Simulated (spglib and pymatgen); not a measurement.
K₃NaMnCl₆: a form to analyse

A powder of K₃NaMnCl₆ is trigonal.

Simulated powder pattern, Ag Kα, λ = 0.560885 Å (kinematic, ideal powder, no thermal factors, no anomalous dispersion; the 18 strongest lines at most, above 1 %, up to 2θ = 30°):

| 2θ (°) | I/Imax (%) |
|---|---|
| 5.28 | 27 |
| 5.49 | 41 |
| 8.66 | 10 |
| 9.14 | 22 |
| 11.00 | 17 |
| 11.23 | 60 |
| 11.91 | 29 |
| 12.20 | 53 |
| 12.60 | 100 |
| 13.74 | 11 |
| 16.17 | 34 |
| 17.17 | 9.4 |
| 17.36 | 11 |
| 18.35 | 23 |
| 19.49 | 14 |
| 23.16 | 9.5 |
| 23.35 | 18 |
| 23.96 | 9.4 |

Q: What lattice and cell parameters give these lines?

A: Centring R, a = b = 12.188 Å, c = 14.067 Å, α = β = 90.00°, γ = 120.00°. Lines: 5.28° (1 1 -2 0), 5.49° (0 1 -1 2), 8.66° (1 1 -2 3), 9.14° (3 0 -3 0), 11.00° (0 2 -2 4), 11.23° (1 3 -4 1), 11.91° (3 1 -4 2), 12.20° (2 1 -3 4), 12.60° (2 2 -4 3), 13.74° (0006), 16.17° (3 2 -5 4), 17.17° (5 1 -6 1), 17.36° (2 2 -4 6), 18.35° (6 0 -6 0), 19.49° (1 3 -4 7), 23.16° (6 1 -7 5), 23.35° (3 5 -8 4)+(7 0 -7 4), 23.96° (5 0 -5 8)+(6 2 -8 4). The structure behind the pattern has space group R-3c, hexagonal axes (No. 167); the lines alone need not fix it.

Coordinates from mp-1191678 of the Materials Project (computed, not measured). (spglib and pymatgen; tolerance 0.01 Å.)
